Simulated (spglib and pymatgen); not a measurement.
Space group Pnma (No. 62); a = 12.3725 Å, b = 4.0420 Å, c = 14.6154 Å, α = 90.00°, β = 90.00°, γ = 90.00°

```tsv
atom	site	symmetry	x	y	z
Eu	4c	.m.	0.2400	0.7500	0.3338
Lu	4c	.m.	0.0603	0.7500	0.1115
Lu	4c	.m.	0.4163	0.2500	0.0973
Se	4c	.m.	0.0281	0.2500	0.7149
Se	4c	.m.	0.2046	0.2500	0.1695
Se	4c	.m.	0.1283	0.2500	0.4689
Se	4c	.m.	0.4087	0.2500	0.4238
```

### Question
Compute the powder pattern for Mo Kα radiation (λ = 0.71073 Å).

### Answer
Simulated powder pattern, Mo Kα, λ = 0.71073 Å (kinematic, ideal powder, no thermal factors, no anomalous dispersion; the 30 strongest lines at most, above 1 %, up to 2θ = 45°):

| 2θ (°) | d (Å) | I/Imax (%) | hkl |
|---|---|---|---|
| 8.63 | 4.722 | 19 | (202) |
| 11.16 | 3.654 | 48 | (004) |
| 11.36 | 3.592 | 97 | (302) |
| 12.00 | 3.401 | 64 | (112) |
| 12.06 | 3.384 | 33 | (210) |
| 13.12 | 3.111 | 24 | (013) |
| 13.53 | 3.017 | 78 | (113) |
| 14.33 | 2.848 | 38 | (402) |
| 14.42 | 2.832 | 42 | (311) |
| 15.43 | 2.648 | 38 | (114) |
| 16.46 | 2.483 | 100 | (214)+(313) |
| 16.64 | 2.456 | 47 | (410) |
| 16.87 | 2.422 | 42 | (411) |
| 17.26 | 2.369 | 16 | (015) |
| 18.04 | 2.267 | 45 | (206) |
| 19.51 | 2.097 | 16 | (306) |
| 19.85 | 2.062 | 21 | (600) |
| 19.89 | 2.057 | 29 | (116) |
| 20.08 | 2.039 | 48 | (414) |
| 20.19 | 2.028 | 33 | (512) |
| 20.25 | 2.021 | 67 | (020) |
| 20.71 | 1.977 | 36 | (216) |
| 22.83 | 1.796 | 19 | (604) |
| 23.18 | 1.768 | 16 | (024) |
| 23.28 | 1.761 | 32 | (322) |
| 24.90 | 1.648 | 17 | (422) |
| 27.25 | 1.508 | 28 | (226) |
| 28.51 | 1.443 | 15 | (620) |
| 30.70 | 1.342 | 16 | (624) |
| 34.10 | 1.212 | 15 | (718) |

The structure is the DFT-relaxed one (GGA, GGA+U or r2SCAN) of Materials Project entry mp-645692. By spglib and pymatgen, symprec 0.01 Å.
